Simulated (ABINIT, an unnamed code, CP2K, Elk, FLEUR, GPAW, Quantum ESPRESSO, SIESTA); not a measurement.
## One structure in several programs: CaF2 (Fm-3m, 3 atoms in the cell)

Self-consistent single point.

```
CELL_PARAMETERS angstrom
      0.00000     2.76522     2.76522
      2.76522     0.00000     2.76522
      2.76522     2.76522     0.00000
ATOMIC_POSITIONS crystal
  Ca 0.00000 0.00000 0.00000
  F  0.25000 0.25000 0.25000
  F  0.75000 0.75000 0.75000
```

All programs got the same cell, k-point mesh and kind of occupations (in the unnamed code's words: kpoints.mp_grid.grid = 8 8 8; scf.occupations.method = fermi_dirac; scf.occupations.width = 0.01 eV); potentials, basis and cutoffs are each program's usual ones.

```tsv
code	model	pressure (GPa)	gap on the mesh (eV)	k-points	cutoff
CP2K	PBE, GPW, DZVP-MOLOPT-SR-GTH basis, GTH-PBE potentials (GTH_POTENTIALS)	0.71	7.086	260	grid 550 Ry
Quantum ESPRESSO	PBE, PSlibrary ultrasoft (PBE) pseudopotentials	-1.33	7.073	29	55 Ry
GPAW	PBE, GPAW PAW datasets PBE (gpaw-data 1.0.1)	–	7.065	29	900 eV
unnamed code	PBE, default PAW files	-1.35	7.080	29	default
SIESTA	GGA PBE, numerical atomic orbitals DZP, PseudoDojo PBE standard norm-conserving potentials (rewritten from UPF to PSML)	-0.40	6.552	296	grid 400 Ry
Elk	PBE, all-electron FP-LAPW, Elk's shipped species files, APW+lo basis with extra local orbitals	–	7.097	29	rgkmax 7.5
ABINIT	PBE, norm-conserving pseudopotentials (PseudoDojo nc-sr-05 PBE standard)	-1.08	7.109	29	1143 eV
FLEUR	PBE, all-electron FLAPW (FLEUR), scalar-relativistic valence	–	7.213	29	Kmax 4 1/bohr
```

A dash marks a value that a program does not give, or that is left out as unsure.

Gaps are read on the mesh.

The spread over the programs that give each value: pressure within 2.06 GPa; gap on the mesh within 0.661 eV.

The starting cell has typed, rounded lattice constants, without a prior relaxation at this level. Its lattice was rescaled by a random factor within 2.5 % of one.

**Question.** Why do the programs differ, and what cannot be compared?

**Answer.** Differences of this kind can come from the potentials, where these differ, and from what each basis and cutoff leave unconverged. The zero of total energies and Fermi levels follows the potentials and each program's conventions, so they are not compared here. CP2K and SIESTA use small atom-centred bases, whose incompleteness enters pressures, forces and empty levels differently from a plane-wave cutoff. Elk and FLEUR treat all electrons, but the usual bases taken here (sphere radii, linearisation, local orbitals, empty states) were not tested for convergence, so the values are no reference for the others. The unnamed code's pressure is given at a fixed set of plane waves, as the other plane-wave codes print theirs; with its correction for the finite basis it is -0.80 GPa (the shift of 0.55 GPa shows how far the cutoff is from converged). The pressure of GPAW is left out: its cutoff lies under the one at which its stress was checked. The programs reduce the same mesh by symmetry to different extents, which changes the work and not the result. In the pressure, CP2K (by 2.04) lies more than 1 GPa from the median of the plane-wave programs. In the gap, SIESTA (by 0.525) and FLEUR (by 0.136) lie more than 0.12 eV from the median of the plane-wave programs.

The unnamed code is a quantum-chemistry and plane-wave program.

Keys are those of the unnamed code.
